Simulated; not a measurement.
Unnamed-code run on Ru (P-3m1, 2 atoms in the cell): self-consistent single point.

Method: PBE (plane waves, PAW; the unnamed code).

```
CELL_PARAMETERS angstrom
      1.35093    -2.33989     0.00000
      1.35093     2.33989     0.00000
      0.00000     0.00000     4.26716
ATOMIC_POSITIONS crystal
  Ru 0.33333 0.66667 0.26172
  Ru 0.66667 0.33333 0.75000
```

Reference input (self-consistent single point, DFT, PBE, plane waves, default PAW files): basis.ecutwfc = 30.9 Ry; kpoints.mp_grid.grid = 14 14 8; hamiltonian.xc = pbe; hamiltonian.pseudopotentials = {kind: paw} (the program's default PAW files); scf.occupations.method = fermi_dirac; scf.occupations.width = 0.0073 Ry. This run's input differs from it in these lines:

Input for the unnamed code:
```diff
@@ -12,3 +12,3 @@
 kpoints:
-  mp_grid: { grid: [14, 14, 8] }
+  mp_grid: { grid: [16, 16, 9] }
 hamiltonian:
```

Log, with long lists cut:

```
SCF iter   1: F=—  HF=-11757.373101 eV  |F-HF|=—  |Δ(HF+E_count)|=         —  Δρ=6.47e-3  dr2=2.24e-3  ethr=1.77e-3  ⟨swp⟩=5.0  Hψ=18066  notcnv=0
all-band conjugate gradients solve this SCF's bands
preconditioner: auto → none
SCF iter   2: F=—  HF=-11757.375612 eV  |F-HF|=—  |Δ(HF+E_count)|=   2.51e-3  Δρ=3.82e-3  dr2=8.12e-4  ethr=7.00e-6  ⟨swp⟩=2.0  Hψ=10228  notcnv=0
SCF iter   3: F=—  HF=-11757.376690 eV  |F-HF|=—  |Δ(HF+E_count)|=   1.08e-3  Δρ=2.96e-4  dr2=1.92e-5  ethr=2.54e-6  ⟨swp⟩=2.0  Hψ=6434  notcnv=0
SCF iter   4: F=—  HF=-11757.376684 eV  |F-HF|=—  |Δ(HF+E_count)|=   6.50e-6  Δρ=1.70e-4  dr2=8.08e-6  ethr=5.99e-8  ⟨swp⟩=2.0  Hψ=8491  notcnv=0
SCF iter   5: F=—  HF=-11757.376683 eV  |F-HF|=—  |Δ(HF+E_count)|=   7.42e-7  Δρ=7.99e-5  dr2=4.47e-7  ethr=2.52e-8  ⟨swp⟩=2.0  Hψ=6521  notcnv=0
SCF iter   6: F=-11757.376683 eV  HF=-11757.376683 eV  |F-HF|=4.37e-8  |Δ(HF+E_count)|=   4.30e-7  Δρ=2.00e-5  dr2=6.87e-8  ethr=3.13e-10  ⟨swp⟩=4.3  Hψ=17417  notcnv=0
SCF 1 converged in 6 iterations: F = -11757.376683 eV  dr2 = 6.87e-8
Free energy (F): -11757.376683 eV
Internal energy: -11757.325690 eV  (E = F + TS)
E sigma→0 (E₀):  -11757.351186 eV
Entropy (-TS):   -0.050994 eV (-25.497 meV/atom)
Fermi energy:    23.731371 eV
--- Forces (eV/Å), atoms counted from 1 ---
  atom   1  Ru    -0.00000000     0.00000000    -0.64307173
  atom   2  Ru     0.00000000     0.00000000     0.64307173
--- Stress (GPa, compression-positive) ---
        7.229197       0.000000       0.000000
        0.000000       7.229197       0.000000
        0.000000       0.000000       7.413365
  P = ⅓ Tr σ = 7.2906 GPa (72.906 kbar)
  The stress holds the Pulay correction. Without it, at fixed plane waves, as pw.x and ABINIT print it: P = 7.2141 GPa
```

The run converged in 6 iterations. Against the reference run the free energy falls by 1.3 meV/atom, the pressure goes from 7.41 to 7.29 GPa and the largest force goes from 0.660 to 0.643 eV/Å.

The starting cell has typed, rounded lattice constants, without a prior relaxation at this level. Its lattice was rescaled by up to half a per cent. One atom was moved a little off its site on purpose. Spin polarisation is off. With a pressure of about 7 GPa the cell is away from its equilibrium volume at this level. The unnamed code's pressure includes its estimate of the finite-basis (Pulay) stress.
